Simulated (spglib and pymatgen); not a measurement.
```yaml
crystal:
  lattice:
    - [-2.35503, 2.35503, 5.80311]
    - [2.35503, -2.35503, 5.80311]
    - [2.35503, 2.35503, -5.80311]
  atoms:
    - { symbol: Sr, position: [0.00000, 0.00000, 0.00000] }
    - { symbol: Ag, position: [0.25000, 0.75000, 0.50000] }
    - { symbol: Ag, position: [0.75000, 0.25000, 0.50000] }
    - { symbol: Sn, position: [0.37881, 0.37881, 0.00000] }
    - { symbol: Sn, position: [0.62119, 0.62119, 0.00000] }
```

Question: Convert this structure to an XYZ file.

Answer: 
```xyz
5
Lattice="-2.3550 2.3550 5.8031 2.3550 -2.3550 5.8031 2.3550 2.3550 -5.8031" Properties=species:S:1:pos:R:3 pbc="T T T"
Sr     0.0000     0.0000     0.0000
Ag     2.3550     0.0000     2.9016
Ag     0.0000     2.3550     2.9016
Sn     0.0000     0.0000     4.3965
Sn     0.0000     0.0000     7.2097
```

Structure: Materials Project mp-7366, relaxed with DFT. Analysis: spglib and pymatgen, 0.01 Å.
